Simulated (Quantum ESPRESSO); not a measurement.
Worked example: self-consistent single point of TiC (I4mm, 2 atoms in the cell) in Quantum ESPRESSO.

Method: PBE, PseudoDojo standard norm-conserving (PBE) pseudopotentials (plane waves; Quantum ESPRESSO 7.5).

The change in words: lattice scaled by 0.98. Reference geometry:
```yaml
crystal:
  lattice:
    - [1.52629, -1.52629, 2.15850]
    - [1.52629, 1.52629, 2.15850]
    - [-1.52629, -1.52629, 2.15850]
  atoms:
    - { symbol: Ti, position: [0.02316, 0.98842, 0.98842] }
    - { symbol: C, position: [0.00000, 0.50000, 0.50000] }
```

Reference input (self-consistent single point, DFT, PBE, plane waves, PseudoDojo standard norm-conserving (PBE) pseudopotentials): ecutwfc = 85 Ry; occupations = smearing; smearing = fd; degauss = 0.0073499 Ry; potentials = {Ti: Ti.upf, C: C.upf}; K_POINTS = automatic 9 9 9 0 0 0; conv_thr = 1e-10 Ry; mixing_beta = 0.3. This run's input differs from it in these lines:

```diff
@@ -10,3 +10,3 @@
    ibrav = 7,
-   celldm(1) = 5.7685534875,
+   celldm(1) = 5.6531826850,
    celldm(3) = 1.414213562373,
```

Output (repeated stretches shortened):

```
     Self-consistent Calculation

     iteration #  1     ecut=    85.00 Ry     beta= 0.30

     total energy              =    -130.70794063 Ry
     estimated scf accuracy    <       0.76669341 Ry

     iteration #  2     ecut=    85.00 Ry     beta= 0.30

     total energy              =    -130.86634614 Ry
     estimated scf accuracy    <       0.01257624 Ry

     iteration #  3     ecut=    85.00 Ry     beta= 0.30

     total energy              =    -130.87165067 Ry
     estimated scf accuracy    <       0.00694031 Ry

   [... 9 blocks of this kind left out ...]

     iteration # 13     ecut=    85.00 Ry     beta= 0.30

     total energy              =    -130.87459909 Ry
     estimated scf accuracy    <          1.2E-10 Ry

     iteration # 14     ecut=    85.00 Ry     beta= 0.30
     End of self-consistent calculation

     Number of k-points >= 100: set verbosity='high' to print the bands.

     the Fermi energy is    15.9906 ev

!    total energy              =    -130.87459909 Ry
     estimated scf accuracy    <          4.8E-13 Ry
     smearing contrib. (-TS)   =      -0.00073823 Ry
     internal energy E=F+TS    =    -130.87386086 Ry

     convergence has been achieved in  14 iterations

     Forces acting on atoms (cartesian axes, Ry/au):

     atom    1 type  1   force =    -0.01610038    0.01610038    0.00000000
     atom    2 type  2   force =     0.01610038   -0.01610038    0.00000000

     Total force =     0.032201     Total SCF correction =     0.000001

          total   stress  (Ry/bohr**3)                   (kbar)     P=      211.77
   0.00144970  -0.00003040   0.00000000          213.26       -4.47        0.00
  -0.00003040   0.00144970   0.00000000           -4.47      213.26        0.00
   0.00000000  -0.00000000   0.00141930            0.00       -0.00      208.79

   JOB DONE.
```

The run converged in 14 iterations. Against the reference run the free energy rises by 43.6 meV/atom, the pressure goes from 3.22 to 21.18 GPa and the largest force goes from 0.480 to 0.585 eV/Å.

The starting cell has typed, rounded lattice constants, without a prior relaxation at this level. Its lattice was rescaled by up to half a per cent. One atom was moved a little off its site on purpose. For this run, on top of that: lattice scaled by 0.98. Spin polarisation is off. With a pressure of about 21 GPa the cell is away from its equilibrium volume at this level.

Cost on one core of a shared machine: roughly 60 s.
